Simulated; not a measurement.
Species: Li3, net charge 0, doublet state. It need not be the lowest isomer of its formula. 
Coordinates optimised at B3LYP-D3(BJ)/def2-TZVP:
```
Li
Li 1 2.7852
Li 1 2.7852 2 75.11
```
Charge 0, spin multiplicity 2.

Basis-set convergence of Hartree-Fock and MP2 correlation energies (hartree) with the program. Valence correlation only, unless marked. UHF or UKS for open shells. No spin-orbit coupling. Non-relativistic.

The UHF reference is spin-contaminated (<S^2> 0.48 over the pure value in the largest basis). The T1 diagnostic of CCSD in the largest basis is 0.146, which is high, so the coupled-cluster rows are less sure than usual.

| basis | functions | E(HF) | E(corr, MP2) |
|---|---|---|---|
| def2-SVP | 27 | -22.29416 | -0.01209 |
| def2-TZVPP | 57 | -22.31858 | -0.01503 |
| def2-QZVPP | 105 | -22.32178 | -0.01648 |

Extrapolating the two largest sets (X = 3 and 4) as X^-3: E(corr) = (64·(-0.01648) - 27·(-0.01503))/37 = -0.0175 Eh, an estimate of the basis-set limit. The largest set recovers 94.0 % of it, the smallest 68.9 %.
